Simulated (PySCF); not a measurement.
Gas-phase reaction: C₄H₈ (isobutene) + 4 C₂H₂ (acetylene) → 4 C₃H₄ (propyne)

Energies from PySCF, thermal terms from the rigid-rotor harmonic-oscillator model, ideal gas at 1 bar. Table values come from the NASA 1993 polynomials. † marks an energy on the PBE0/def2-TZVP geometry and frequencies; other levels use their own. MP2 freezes the core. 6-31G* has spherical d functions here. All species are closed-shell singlets. For this reaction the table lies outside the span of B3LYP, M06-2X, MP2, PBE0, r2SCAN, ωB97M-V, ωB97X-V in their largest bases here; which side is off was not settled. MP2 isn't extrapolated to the basis-set limit; its ΔH°(298 K) is -179.8 kJ in def2-SVP and -168.9 kJ in def2-TZVPP. The harmonic model lacks anharmonicity and excited electronic states, which grow with temperature; levels with a mode under 35 cm⁻¹ are left out. Internal rotation in C₄H₈ (isobutene) is treated as a harmonic vibration of one conformer, which makes the entropy rough.

ΔH° and ΔS° at 298 K: table -158 kJ, -103 J/K; HF/6-31G* -185 kJ, -103 J/K; HF/def2-TZVP† -159 kJ, -104 J/K; MP2/def2-SVP† -180 kJ, -104 J/K; PBE0/def2-QZVP† -201 kJ, -104 J/K; PBE0/def2-TZVP -204 kJ, -104 J/K.

### Question
With the heat capacities included, give log10 K at 600, 800, 1200, 1800, 2500 K for each.

### Answer
```json
[
 {"T (K)": "600", "table": "8.1", "HF/6-31G*": "10.6", "HF/def2-TZVP†": "8.2", "MP2/def2-SVP†": "10.0", "PBE0/def2-QZVP†": "11.8", "PBE0/def2-TZVP": "12.1"},
 {"T (K)": "800", "table": "4.5", "HF/6-31G*": "6.4", "HF/def2-TZVP†": "4.6", "MP2/def2-SVP†": "5.9", "PBE0/def2-QZVP†": "7.3", "PBE0/def2-TZVP": "7.5"},
 {"T (K)": "1200", "table": "0.9", "HF/6-31G*": "2.2", "HF/def2-TZVP†": "0.9", "MP2/def2-SVP†": "1.8", "PBE0/def2-QZVP†": "2.7", "PBE0/def2-TZVP": "2.9"},
 {"T (K)": "1800", "table": "-1.5", "HF/6-31G*": "-0.7", "HF/def2-TZVP†": "-1.6", "MP2/def2-SVP†": "-1.0", "PBE0/def2-QZVP†": "-0.4", "PBE0/def2-TZVP": "-0.3"},
 {"T (K)": "2500", "table": "-2.9", "HF/6-31G*": "-2.3", "HF/def2-TZVP†": "-3.0", "MP2/def2-SVP†": "-2.6", "PBE0/def2-QZVP†": "-2.1", "PBE0/def2-TZVP": "-2.0"}
]
```
Ten kJ in ΔG° is worth 0.87 decades in K at 600 K and 0.21 at 2500 K. Holding ΔH° and ΔS° at their 298 K values would give -2.1 (table), -1.5 (HF/6-31G*), -2.1 (HF/def2-TZVP†) at 2500 K.
